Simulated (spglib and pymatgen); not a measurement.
# SrZnSbF in P4/nmm

Space group P4/nmm, origin choice 1 (No. 129); a = b = 4.355 Å, c = 9.476 Å, α = β = γ = 90.00°

| atom | site | symmetry | x | y | z |
|---|---|---|---|---|---|
| Sr | 2c | 4mm | 0.5000 | 0.0000 | 0.1399 |
| Zn | 2b | -4m2 | 0.5000 | 0.5000 | 0.5000 |
| Sb | 2c | 4mm | 0.0000 | 0.5000 | 0.3210 |
| F | 2a | -4m2 | 0.0000 | 0.0000 | 0.0000 |

**Question.** List all atoms of the conventional cell.

**Answer.** 8 atoms, in fractional coordinates:

```
atom       x       y       z
----  ------  ------  ------
Sr    0.0000  0.5000  0.8601
Sr    0.5000  0.0000  0.1399
Zn    0.0000  0.0000  0.5000
Zn    0.5000  0.5000  0.5000
Sb    0.0000  0.5000  0.3210
Sb    0.5000  0.0000  0.6790
F     0.0000  0.0000  0.0000
F     0.5000  0.5000  0.0000
```

Structure: Materials Project mp-1078903, relaxed with DFT. Worked out with spglib and pymatgen to 0.01 Å.
